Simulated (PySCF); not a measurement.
Computed IR spectrum (relative IR intensity) of a molecule C4H8Si. Geometry: B3LYP-D3(BJ)/def2-SVP. The values are those of a single conformer. Computed with B3LYP-D3(BJ)/def2-SVP (PySCF). Frequencies are harmonic and unscaled.

Lines under 2 % of the strongest are left out, and lines within 2 cm⁻¹ are merged.

ν (cm⁻¹): 525 (vw), 603 (w), 673 (w), 719 (w), 867 (vs), 941 (m), 987 (m), 1016 (w), 1041 (vw), 1420 (w), 1666 (w), 2202 (m), 2205 (m), 3109 (w), 3122 (vw), 3200 (w) (against the strongest line: vs over 80 %, s over 45 %, m over 15 %, w over 4 %, vw less)

### Question
Which molecule gave these data?
A. [SiH3][C@@H]1C=CC1
B. C=C1CC[SiH2]1
C. C=C[SiH2]C=C
D. C[Si@@H]1C=CC1

### Answer
C, C=C[SiH2]C=C
